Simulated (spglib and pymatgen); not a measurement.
Film: K2SnF6, P-3m1 (No. 164), a = b = 5.8564 Å, c = 4.5821 Å, α = β = 90.00°, γ = 120.00°.

Substrate: TiO2, P4₂/mnm (No. 136), a = b = 4.5998 Å, c = 2.9592 Å, α = β = γ = 90.00°; face (001).

Task: How well do low-index faces of K2SnF6 match TiO2 (001)? Give a small common cell within about 3 % in length and 1 % in angle.

Result: One answer among several that fit: lattice matching after Zur and McGill, cells up to 250 Å², about 3 % in length and 1 % in angle, strain as put on the film; geometry alone, chemistry at the interface ignored.

```json
[
 {"film face": "(001)", "film meshes": "none", "substrate meshes": "–", "area (Å²)": "–", "side 1 (Å)": "–", "side 2 (Å)": "–", "angle (°)": "–", "strain 1 (%)": "–", "strain 2 (%)": "–"},
 {"film face": "(100)", "film meshes": "4", "substrate meshes": "5", "area (Å²)": "105.8", "side 1 (Å)": "4.60", "side 2 (Å)": "23.00", "angle (°)": "90.0", "strain 1 (%)": "+0.4", "strain 2 (%)": "-1.8"},
 {"film face": "(110)", "film meshes": "4", "substrate meshes": "9", "area (Å²)": "190.4", "side 1 (Å)": "4.60", "side 2 (Å)": "41.40", "angle (°)": "90.0", "strain 1 (%)": "+0.4", "strain 2 (%)": "+2.0"},
 {"film face": "(012)", "film meshes": "none", "substrate meshes": "–", "area (Å²)": "–", "side 1 (Å)": "–", "side 2 (Å)": "–", "angle (°)": "–", "strain 1 (%)": "–", "strain 2 (%)": "–"}
]
```

TiO2: Structure: Materials Project mp-2657, relaxed with DFT.

Coordinates from mp-1205971 of the Materials Project (computed, not measured). (spglib and pymatgen; tolerance 0.01 Å.)
